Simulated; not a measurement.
**25Mg NMR of paramagnetic Mg3VO4**

Wanted: contact shifts and dipolar anisotropies of 25Mg and 17O in paramagnetic Mg3VO4 at 298 K.

Program: an electronic-structure code. Level of theory: DFT, PBEsol+U, plane-wave PAW, default files (PAW set soft_2), collinear spin, scalar-relativistic. Results are calculated unless marked as measured.

## 1. Set-up

The structure is cubic, space group Pm-3m (No. 221). Conventional cell: a = 4.309 Å, b = 4.309 Å, c = 4.309 Å, α = 90.00°, β = 90.00°, γ = 90.00°. V has 6 O at 2.15 Å nearest. Nearest to Mg lie 6 O at 2.15 Å. Mg has 6 O at 2.15 Å nearest. O has 2 V at 2.15 Å and 4 Mg at 2.15 Å nearest. Nearest to O lie 6 Mg at 2.15 Å. O has 4 Mg at 2.15 Å and 2 V at 2.15 Å nearest. Farther neighbours and most contacts between anions are not listed.

The cell is a computed entry of the Materials Project; it need not be the form that is stable at ambient conditions. The run's cell holds 16 atoms, a multiple of the primitive cell, so that one ion can be reversed against another. The atoms were relaxed beforehand at this level of theory at fixed cell, with all moments parallel.

## 2. The ferromagnetic state

The hyperfine field is read from the state with all V moments parallel, which stands for the saturated paramagnet. A Hubbard U holds the open shell closer to the ion than the plain functional does, which changes how much spin reaches the ligands.

input.yaml reads:

```yaml
crystal:
  lattice:
    - [8.61821632, 0.0, 0.0]
    - [0.0, 4.30910816, 0.0]
    - [0.0, 0.0, 4.30910816]
  atoms:
    - { symbol: V, position: [0.0, 0.0, 0.0], spin: 3.0 }
    - { symbol: V, position: [0.5, 0.0, 0.0], spin: 3.0 }
    - { symbol: Mg, position: [0.25, 0.5, 0.0] }
    - { symbol: Mg, position: [0.75, 0.5, 0.0] }
    - { symbol: Mg, position: [0.25, 0.0, 0.5] }
    - { symbol: Mg, position: [0.75, 0.0, 0.5] }
    - { symbol: Mg, position: [0.0, 0.5, 0.5] }
    - { symbol: Mg, position: [0.5, 0.5, 0.5] }
    - { symbol: O, position: [0.0, 0.5, 0.0] }
    - { symbol: O, position: [0.5, 0.5, 0.0] }
    - { symbol: O, position: [0.0, 0.0, 0.5] }
    - { symbol: O, position: [0.5, 0.0, 0.5] }
    - { symbol: O, position: [0.25, 0.5, 0.5] }
    - { symbol: O, position: [0.75, 0.5, 0.5] }
    - { symbol: O, position: [0.25, 0.0, 0.0] }
    - { symbol: O, position: [0.75, 0.0, 0.0] }
magnetization:
  spin_polarized: true
kpoints:
  mp_grid: { grid: [3, 6, 6] }
scf:
  lower_state_search: "off"
  occupations: { method: fermi_dirac, width: 0.02 }
hamiltonian:
  xc: pbesol
  hubbard: [{ species: V, l: d, u_eff: 3.25 }]
output:
  efg:
    contact_densities: true
    quadrupole_moments_barn: { V: -0.052, Mg: 0.1994, O: -0.02558 }
  forces: false
  write_density: true
  write_potential: true
  elf: true
  volumetric_format: npy
```

Command:

```console
$ dft run input.yaml --threads 4 --pin off --max-ram 8192MiB --backend cpu --events-out ev --progress --plain --runs-dir out
```

Numbers of over 12 decimals in the logs are rounded to 6 here.

Output:

```text
[a pick of lines, long numbers rounded; other set-up, energy and force rows are left out]
Functional definition: PBEsol
Crystal: 16 atoms, lattice volume = 160.027 Å³
Basis set: ecut = 420 eV, 3093 PW (Γ)
Symmetry: 32 space group operations
Magnetic group: BNS 221.92 (UNI 1594), of the structure as read, at distance tolerance 5.4e-5 Å
k-points: 20 of 108
Functional: x = pbesol(κ = 0.804, μ = 0.123457), c = pbesol(β = 0.046)
SCF iter   1: F=—  HF=-21746.096874 eV  |F-HF|=—  |Δ(HF+E_count)|=         —  Δρ=7.87e-2 (↑7.87e-2 ↓4.37e-2)  dr2=2.03e1  dr2_m=8.30e-1  M=6.000 μB ∫|m|=6.989 μB  β_m=0.30  ethr=3.10e-3  ⟨swp⟩=6.0  Hψ=13712  notcnv=0  defer=19
preconditioner: auto → Kerker (q_TF=auto, 2.649 Å⁻¹)  [metal: Δε(μ)=0.007 eV  Ē_g=12.572 eV  σ=0.020 eV  W_gap=0.08  n_scr=54 (ndim 8)  ℏωp=24.6 eV  f_vac=0.000  D(μ)=8.11/eV (n_scr^D=76)]
SCF iter   2: F=—  HF=-21744.094241 eV  |F-HF|=—  |Δ(HF+E_count)|=    2.00e0  Δρ=3.88e-2 (↑3.88e-2 ↓2.58e-2)  dr2=4.39e0  dr2_m=3.13e-1  M=6.000 μB ∫|m|=6.528 μB  β_m=0.30  ethr=3.10e-3  ⟨swp⟩=2.4  Hψ=5973  notcnv=0  defer=447
preconditioner: auto → Resta (q_TF=auto, 2.649 Å⁻¹)  ε∞=4.5  [insulator: Δε(μ)=0.193 eV  Ē_g=13.125 eV  σ=0.020 eV  W_gap=0.98  n_scr=54 (ndim 8)  ℏωp=24.6 eV  f_vac=0.000  D(μ)=0.06/eV (n_scr^D=0)  ε∞_Penn≈4.5]
SCF iter   3: F=—  HF=-21744.439821 eV  |F-HF|=—  |Δ(HF+E_count)|=   3.46e-1  Δρ=2.19e-2 (↑2.19e-2 ↓1.47e-2)  dr2=1.07e0  dr2_m=1.77e-1  M=6.000 μB ∫|m|=6.358 μB  β_m=0.30  ethr=3.10e-3  ⟨swp⟩=2.5  Hψ=4684  notcnv=0  defer=450
SCF iter   4: F=—  HF=-21744.954539 eV  |F-HF|=—  |Δ(HF+E_count)|=   5.15e-1  Δρ=1.66e-2 (↑1.66e-2 ↓1.11e-2)  dr2=5.70e-1  dr2_m=1.07e-1  M=6.000 μB ∫|m|=6.296 μB  β_m=0.65  ethr=8.00e-4  ⟨swp⟩=2.3  Hψ=3348  notcnv=0  defer=450
SCF iter   5: F=—  HF=-21745.634653 eV  |F-HF|=—  |Δ(HF+E_count)|=   6.80e-1  Δρ=2.74e-3 (↑1.89e-3 ↓2.74e-3)  dr2=1.77e-2  dr2_m=1.27e-3  M=6.000 μB ∫|m|=6.173 μB  β_m=0.66  ethr=4.26e-4  ⟨swp⟩=2.9  Hψ=5803  notcnv=0  defer=444
SCF iter   6: F=—  HF=-21745.634168 eV  |F-HF|=—  |Δ(HF+E_count)|=   4.85e-4  Δρ=1.70e-3 (↑1.70e-3 ↓7.26e-4)  dr2=7.41e-3  dr2_m=7.58e-4  M=6.000 μB ∫|m|=6.152 μB  β_m=0.69  ethr=1.32e-5  ⟨swp⟩=2.9  Hψ=6155  notcnv=0  defer=434
SCF iter   7: F=—  HF=-21745.634154 eV  |F-HF|=—  |Δ(HF+E_count)|=   1.43e-5  Δρ=4.93e-4 (↑4.93e-4 ↓4.85e-4)  dr2=7.55e-4  dr2_m=1.06e-4  M=6.000 μB ∫|m|=6.147 μB  β_m=0.72  ethr=5.53e-6  ⟨swp⟩=2.1  Hψ=4449  notcnv=0  defer=434
SCF iter   8: F=—  HF=-21745.634291 eV  |F-HF|=—  |Δ(HF+E_count)|=   1.37e-4  Δρ=1.43e-4 (↑1.43e-4 ↓1.20e-4)  dr2=1.07e-4  dr2_m=4.90e-6  M=6.000 μB ∫|m|=6.144 μB  β_m=0.75  ethr=5.64e-7  ⟨swp⟩=2.0  Hψ=5680  notcnv=0  defer=434
SCF iter   9: F=—  HF=-21745.634294 eV  |F-HF|=—  |Δ(HF+E_count)|=   3.73e-6  Δρ=5.94e-5 (↑5.94e-5 ↓5.64e-5)  dr2=1.69e-5  dr2_m=5.13e-7  M=6.000 μB ∫|m|=6.143 μB  β_m=0.75  ethr=8.01e-8  ⟨swp⟩=2.0  Hψ=4103  notcnv=0  defer=434
SCF iter  10: F=—  HF=-21745.634287 eV  |F-HF|=—  |Δ(HF+E_count)|=   6.87e-6  Δρ=1.75e-5 (↑1.75e-5 ↓1.57e-5)  dr2=1.91e-6  dr2_m=2.87e-8  M=6.000 μB ∫|m|=6.143 μB  β_m=0.74  ethr=1.26e-8  ⟨swp⟩=2.0  Hψ=4838  notcnv=0  defer=436
SCF iter  11: F=—  HF=-21745.634287 eV  |F-HF|=—  |Δ(HF+E_count)|=   3.45e-7  Δρ=6.09e-6 (↑6.09e-6 ↓5.44e-6)  dr2=1.52e-7  dr2_m=9.15e-9  M=6.000 μB ∫|m|=6.143 μB  β_m=0.87  ethr=1.43e-9  ⟨swp⟩=2.0  Hψ=4454  notcnv=0  defer=436
iter 12 met the thresholds in force, and the SCF goes on: an eigenvalue changes by 0.07 meV, over its tolerance of 0.06 meV (output.eigenvalues, Limitations)
SCF iter  12: F=-21745.634287 eV  HF=-21745.634287 eV  |F-HF|=6.29e-9  |Δ(HF+E_count)|=   1.70e-8  Δρ=1.88e-6 (↑1.88e-6 ↓1.50e-6)  dr2=1.32e-8  dr2_m=3.88e-10  M=6.000 μB ∫|m|=6.143 μB  β_m=0.87  ethr=7.46e-11  ⟨swp⟩=9.5  Hψ=10983  notcnv=0
SCF iter  13: F=-21745.634287 eV  HF=-21745.634287 eV  |F-HF|=2.55e-11  |Δ(HF+E_count)|=   2.64e-9  Δρ=4.59e-7 (↑4.59e-7 ↓2.89e-7)  dr2=5.20e-10  dr2_m=6.94e-11  M=6.000 μB ∫|m|=6.143 μB  ethr=9.85e-12  ⟨swp⟩=1.2  Hψ=9297  notcnv=0
SCF 1 converged in 13 iterations: F = -21745.634287 eV  dr2 = 5.20e-10
SCF converged after 13 iterations
an eigenvalue changed by more than its tolerance at an iteration that met the thresholds in force, so the SCF went on 1 time: the last check found none over its tolerance
Magnetization: 6.0000 μB (70.0000 up, 64.0000 down)
Absolute magnetization: 6.1550 μB (∫|ρ↑−ρ↓|, with the PAW one-centre terms)
Per-site moments (μB) at R_I (Å): [(2.221983, 0.888753558), (2.221983, 0.888754), (0.00163166, 0.888753558), (0.00163166, 0.888754), (0.00163166, 0.888753558), (0.00163166, 0.888754), (0.00163166, 0.888753558), (0.00163166, 0.888754), (0.022460, 0.888753558), (0.022460, 0.888754), (0.022460, 0.888753558), (0.022460, 0.888754), (0.000876419, 0.888753558), (0.000876419, 0.888754), (0.022460, 0.888753558), (0.022460, 0.888754)]
Free energy (F): -21745.634287 eV
Fermi energy:    11.806830 eV
--- PAW observables at the nuclei: V_zz in 10²¹ V/m², potentials from the cell's mean, atoms counted from 1 ---
  atom   1  V  V_zz =    -0.000005   η = 0.0000   by run symmetry: allowed   C_q = +0.0000 MHz
            electrostatic potential = -2692.405808 V   contact ρ = 65826.802666 e/Å³   contact ρ_s (e/Å³): all electrons -2.542940, valence +1.786730
  atom   2  V  V_zz =    -0.000005   η = 0.0000   by run symmetry: allowed   C_q = +0.0000 MHz
            electrostatic potential = -2692.405808 V   contact ρ = 65826.802666 e/Å³   contact ρ_s (e/Å³): all electrons -2.542940, valence +1.786730
  atom   3  Mg V_zz =    -0.047837   η = 0.0000   by run symmetry: allowed   C_q = -0.2306 MHz
            electrostatic potential = -1104.630105 V   contact ρ = 7761.838529 e/Å³   contact ρ_s (e/Å³): all electrons +0.048451, valence +0.048695
  atom   4  Mg V_zz =    -0.047837   η = 0.0000   by run symmetry: allowed   C_q = -0.2306 MHz
            electrostatic potential = -1104.630105 V   contact ρ = 7761.838529 e/Å³   contact ρ_s (e/Å³): all electrons +0.048451, valence +0.048695
  atom   5  Mg V_zz =    -0.047837   η = 0.0000   by run symmetry: allowed   C_q = -0.2306 MHz
            electrostatic potential = -1104.630105 V   contact ρ = 7761.838529 e/Å³   contact ρ_s (e/Å³): all electrons +0.048451, valence +0.048695
  atom   6  Mg V_zz =    -0.047837   η = 0.0000   by run symmetry: allowed   C_q = -0.2306 MHz
            electrostatic potential = -1104.630105 V   contact ρ = 7761.838529 e/Å³   contact ρ_s (e/Å³): all electrons +0.048451, valence +0.048695
  atom   7  Mg V_zz =    -0.047837   η = 0.0000   by run symmetry: allowed   C_q = -0.2306 MHz
            electrostatic potential = -1104.630105 V   contact ρ = 7761.838528 e/Å³   contact ρ_s (e/Å³): all electrons +0.048451, valence +0.048695
  atom   8  Mg V_zz =    -0.047837   η = 0.0000   by run symmetry: allowed   C_q = -0.2306 MHz
            electrostatic potential = -1104.630105 V   contact ρ = 7761.838528 e/Å³   contact ρ_s (e/Å³): all electrons +0.048451, valence +0.048695
  atom   9  O  V_zz =    +1.769464   η = 0.0000   by run symmetry: allowed   C_q = -1.0945 MHz
            electrostatic potential = -624.064538 V   contact ρ = 2141.742482 e/Å³   contact ρ_s (e/Å³): all electrons -0.091984, valence -0.055082
  atom  10  O  V_zz =    +1.769464   η = 0.0000   by run symmetry: allowed   C_q = -1.0945 MHz
            electrostatic potential = -624.064538 V   contact ρ = 2141.742482 e/Å³   contact ρ_s (e/Å³): all electrons -0.091984, valence -0.055082
  atom  11  O  V_zz =    +1.769464   η = 0.0000   by run symmetry: allowed   C_q = -1.0945 MHz
            electrostatic potential = -624.064538 V   contact ρ = 2141.742482 e/Å³   contact ρ_s (e/Å³): all electrons -0.091984, valence -0.055082
  atom  12  O  V_zz =    +1.769464   η = 0.0000   by run symmetry: allowed   C_q = -1.0945 MHz
            electrostatic potential = -624.064538 V   contact ρ = 2141.742482 e/Å³   contact ρ_s (e/Å³): all electrons -0.091984, valence -0.055082
  atom  13  O  V_zz =    +0.000001   η = 0.0000   by run symmetry: allowed   C_q = -0.0000 MHz
            electrostatic potential = -624.102783 V   contact ρ = 2141.867728 e/Å³   contact ρ_s (e/Å³): all electrons -0.006931, valence -0.005045
  atom  14  O  V_zz =    +0.000001   η = 0.0000   by run symmetry: allowed   C_q = -0.0000 MHz
            electrostatic potential = -624.102783 V   contact ρ = 2141.867728 e/Å³   contact ρ_s (e/Å³): all electrons -0.006931, valence -0.005045
  atom  15  O  V_zz =    +1.769463   η = 0.0000   by run symmetry: allowed   C_q = -1.0945 MHz
            electrostatic potential = -624.064509 V   contact ρ = 2141.742474 e/Å³   contact ρ_s (e/Å³): all electrons -0.091984, valence -0.055082
  atom  16  O  V_zz =    +1.769463   η = 0.0000   by run symmetry: allowed   C_q = -1.0945 MHz
            electrostatic potential = -624.064509 V   contact ρ = 2141.742474 e/Å³   contact ρ_s (e/Å³): all electrons -0.091984, valence -0.055082
--- Band table (eV; the first three rows and the last of 40) ---
  k-point 0 ↑: bands = ["-63.7687", "-63.7666", "-63.7640", "-63.7624", "-63.7616", "-63.7616", "-52.6563", "-52.6561", "-30.7395", "-30.7395", "-30.7395", "-30.7321", "-30.7321", "-30.7226", "-30.7181", "-30.7181", "-30.7179", "-30.7160", "-30.7150", "-30.7150", "-30.7150", "-30.7028", "-30.7028", "-30.6983", "-30.6983", "-30.6983", "-26.7081", "-26.6970", "-26.6970", "-26.6970", "-26.6969", "-26.6969", "-8.5971", " [...]
  k-point 1 ↑: bands = ["-63.7683", "-63.7666", "-63.7641", "-63.7629", "-63.7621", "-63.7618", "-52.6563", "-52.6561", "-30.7379", "-30.7379", "-30.7371", "-30.7338", "-30.7301", "-30.7293", "-30.7194", "-30.7182", "-30.7182", "-30.7155", "-30.7155", "-30.7152", "-30.7085", "-30.7047", "-30.7014", "-30.7014", "-30.6994", "-30.6994", "-26.7078", "-26.6998", "-26.6994", "-26.6970", "-26.6970", "-26.6969", "-8.5030", " [...]
  k-point 2 ↑: bands = ["-63.7674", "-63.7665", "-63.7644", "-63.7640", "-63.7632", "-63.7622", "-52.6562", "-52.6560", "-30.7367", "-30.7365", "-30.7344", "-30.7344", "-30.7304", "-30.7247", "-30.7197", "-30.7192", "-30.7183", "-30.7169", "-30.7169", "-30.7158", "-30.7100", "-30.7094", "-30.7017", "-30.7017", "-30.7017", "-30.6989", "-26.7072", "-26.7053", "-26.7044", "-26.6970", "-26.6970", "-26.6969", "-8.2501", " [...]
  k-point 19 ↓: bands = ["-63.7638", "-63.7638", "-63.7630", "-63.7630", "-63.7626", "-63.7625", "-50.1173", "-50.1173", "-30.7538", "-30.7446", "-30.7394", "-30.7390", "-30.7366", "-30.7366", "-30.7287", "-30.7287", "-30.7093", "-30.7083", "-30.7083", "-30.7015", "-30.7015", "-30.7008", "-30.6990", "-30.6990", "-30.6975", "-30.6975", "-24.2023", "-24.2023", "-24.2017", "-24.2017", "-24.1979", "-24.1908", "-7.4652",  [...]
Occupation matrices written to <dir>
```

Wall time 19 s (4 threads of Arm Neoverse V1, shared host); peak memory 0.93 GiB.

The cell holds 6.00 μB on 2 V, so S = 1.50. The contact field is B = (2μ₀/3) μB ρ_s, 7.769 T for 1 e/Å³, and A_iso = γB/(2πS) sums over all ions. The valence part leaves out the polarisation of the shells that the files keep in the core (H has none; for Li and Na most or all inner electrons count as valence):

```
site  atom  atoms in cell                    links to V  field (T)  valence part (T)  A_iso (MHz)
  Mg     3              6  4 V through links of 90° (8)      0.376             0.378       -0.655
O(1)     9              6       bonded to 2 V at 2.15 Å     -0.715            -0.428         2.75
O(2)    13              2             no V within 3.2 Å    -0.0538           -0.0392        0.207
```

Spin density in the ac plane at fractional y = 0.000, with atoms of V and Mg and O within 0.2 Å of it.

Ten even steps from '0' (-0.1 e/Å³) to '9' (2.9 e/Å³), each cell a mean:
```
630000000015630000000015
110000000011110000000011
000000000000000000000000
000000000000000000000000
000000000000000000000000
000000000000000000000000
000000000000000000000000
000000000000000000000000
000000000000000000000000
000000000000000000000000
320000000013320000000013
930000000016930000000016
```
Columns run along a (8.6 Å), rows up along c (4.3 Å). Atoms in or near the plane, at fractional coordinates: V at (0.00, 0.00), V at (0.50, 0.00), Mg at (0.25, 0.50), Mg at (0.75, 0.50), O at (0.00, 0.50), O at (0.50, 0.50), O at (0.25, 0.00), O at (0.75, 0.00).

[end of part 1 of 2]

[Logs are printed without paths, hosts, clocks, repeated set-up lines and the standing remarks that a program may print on its own settings, such as how far it seeks lower states.]

[Hosts, paths, dates, database ids (printed as entryN), source tags and the programs' standing remarks are cut or masked in the printed files.]
